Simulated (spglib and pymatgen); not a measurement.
**NdBi2IO4 in P4/mmm**

Space group P4/mmm (No. 123); a = 4.013 Å, b = 4.013 Å, c = 9.758 Å, α = 90.00°, β = 90.00°, γ = 90.00°

```
atom  site  symmetry       x       y       z
----  ----  --------  ------  ------  ------
Nd      1a     4/mmm  0.0000  0.0000  0.0000
Bi      2h       4mm  0.5000  0.5000  0.2607
I       1b     4/mmm  0.0000  0.0000  0.5000
O       4i      2mm.  0.0000  0.5000  0.1500
```

All Bi atoms are moved by 0.15 Å along [110], the rest is kept.

Question: Which space group has the crystal after this change?

Answer: Orthorhombic, point group mm2 (order 4, from 16), Pearson symbol oS16. (No energy is implied.) Sites in one of the equivalent settings:

Space group Amm2 (No. 38); a = 9.758 Å, b = c = 5.675 Å, α = β = γ = 90.00°

| atom | site | symmetry | x | y | z |
|---|---|---|---|---|---|
| Nd | 2a | mm2 | 0.0000 | 0.0000 | 0.0000 |
| Bi | 4c | .m. | 0.2607 | 0.0000 | 0.5264 |
| I | 2b | mm2 | 0.5000 | 0.5000 | 0.5000 |
| O | 8f | 1 | 0.1500 | 0.2500 | 0.2500 |

Structure: Materials Project mp-549333, relaxed with DFT. Analysis: spglib and pymatgen, 0.01 Å.
